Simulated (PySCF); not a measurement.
Gas-phase reaction: Ga2O + NH3 ⇌ GaNH2 + GaOH

Energies from PySCF (xtb for GFN2), thermal terms from the rigid-rotor harmonic-oscillator model, ideal gas at 1 bar. † marks an energy on the PBE0/def2-TZVP geometry and frequencies; other levels use their own. MP2 freezes the core. All species are closed-shell singlets. B3LYP is the form with VWN-RPA correlation. Ga: all electrons, no relativistic terms. GaNH2, GaOH: computed as isolated molecules; such fragments, hydroxides, amides, oligomers or adducts are transient or little studied in the gas. MP2 isn't extrapolated to the basis-set limit; its ΔH°(298 K) is 99.8 kJ in def2-SVP and 89.8 kJ in def2-TZVPP. The harmonic model lacks anharmonicity and excited electronic states, which grow with temperature; levels with a mode under 35 cm⁻¹ are left out. Soft modes under 120 cm⁻¹ make the harmonic entropy rough for Ga2O. Warning, point group unlike the PBE0 one: GaOH (GFN2-xTB).

ΔH° and ΔS° at 298 K: B3LYP/def2-TZVP† 83 kJ, 19 J/K; BLYP/def2-TZVP† 83 kJ, 19 J/K; GFN2-xTB 49 kJ, 13 J/K; MP2/def2-SVP† 100 kJ, 19 J/K; PBE0/def2-QZVP† 76 kJ, 19 J/K; PBE0/def2-SVP† 81 kJ, 19 J/K.

With the heat capacities included, give log10 K (1 bar) at 500, 600, 1200, 1800, 2500 K from B3LYP/def2-TZVP†, BLYP/def2-TZVP†, GFN2-xTB, MP2/def2-SVP†, PBE0/def2-QZVP†, PBE0/def2-SVP†.


| T (K) | B3LYP/def2-TZVP† | BLYP/def2-TZVP† | GFN2-xTB | MP2/def2-SVP† | PBE0/def2-QZVP† | PBE0/def2-SVP† |
|---|---|---|---|---|---|---|
| 500 | -7.6 | -7.7 | -4.4 | -9.4 | -6.9 | -7.4 |
| 600 | -6.2 | -6.2 | -3.5 | -7.6 | -5.5 | -6.0 |
| 1200 | -2.5 | -2.5 | -1.3 | -3.2 | -2.2 | -2.4 |
| 1800 | -1.3 | -1.3 | -0.5 | -1.8 | -1.1 | -1.2 |
| 2500 | -0.6 | -0.6 | 0.0 | -1.0 | -0.5 | -0.6 |
